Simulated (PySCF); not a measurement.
Gas-phase reaction: 2 SnBr2 + 2 O = SnO2 + SnBr4

Computed with PySCF (xtb for GFN2) and rigid-rotor harmonic-oscillator thermochemistry at 1 bar. † marks an energy on the PBE0/def2-TZVP geometry and frequencies; other levels use their own. CCSD(T) freezes the core. Open shells (unrestricted): O (multiplicity 3, electronic degeneracy 9); the rest are closed-shell singlets. GFN2 has no spin-polarisation term. Spin-orbit splitting is ignored; it lowers the true energy and changes the entropy of O. Sn: scalar-relativistic def2 core potential, no spin-orbit coupling. Br: all electrons, no relativistic terms. SnO2: computed as isolated molecules; such fragments, hydroxides, amides, oligomers or adducts are transient or little studied in the gas. CCSD(T) isn't extrapolated to the basis-set limit. The harmonic model lacks anharmonicity and excited electronic states, which grow with temperature; levels with a mode under 35 cm⁻¹ are left out. Soft modes under 120 cm⁻¹ make the harmonic entropy rough for SnBr2, SnBr4. Warning, large T1 diagnostic: SnO2 (CCSD(T)/def2-SVP†).

```
level               ΔE electronic, kJ  ΔH°(298 K), kJ  ΔS°(298 K), J/K  ΔG°(1400 K), kJ
------------------  -----------------  --------------  ---------------  ---------------
CCSD(T)/def2-SVP†                -428            -418             -311               12
GFN2-xTB                         -998            -990             -283             -601
M06-2X/def2-TZVP†                -532            -522             -311              -92
PBE0/def2-SVP†                   -433            -423             -311                7
PBE0/def2-TZVP                   -502            -492             -311              -62
r2SCAN/def2-TZVP†                -555            -545             -311             -114
LDA/def2-TZVP†                   -788            -778             -311             -348
ωB97X-V/def2-TZVP†               -538            -528             -311              -98
```
ΔH° is lowest at GFN2-xTB and highest at CCSD(T)/def2-SVP†. No reference value is set beside these.
